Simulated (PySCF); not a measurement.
Gas-phase reaction: 2 PO + H2O2 → 2 HPO2

Method: PySCF energies plus ideal-gas RRHO corrections (1 bar). † marks an energy on the PBE0/def2-TZVP geometry and frequencies; other levels use their own. CCSD(T) freezes the core. 6-31G* has spherical d functions here. Open shells (unrestricted): PO (multiplicity 2); the rest are closed-shell singlets. Spin-orbit splitting is ignored; it lowers the true energy and changes the entropy of PO. B3LYP is the form with VWN-RPA correlation. HPO2: computed as isolated molecules; such fragments, hydroxides, amides, oligomers or adducts are transient or little studied in the gas. CCSD(T) isn't extrapolated to the basis-set limit.

CCSD(T)/def2-SVP† gives ΔH°(298 K) = -638 kJ.

What do ωB97X-V/def2-TZVP†, ωB97M-V/def2-TZVP†, B3LYP/6-31G* give?

ωB97X-V/def2-TZVP†: -726 kJ; ωB97M-V/def2-TZVP†: -743 kJ; B3LYP/6-31G*: -657 kJ. For scale, ΔH°(298 K) is -638 kJ at this level, -743 kJ at ωB97M-V/def2-TZVP†, and runs from -784 to -627 kJ over the 20 levels computed.
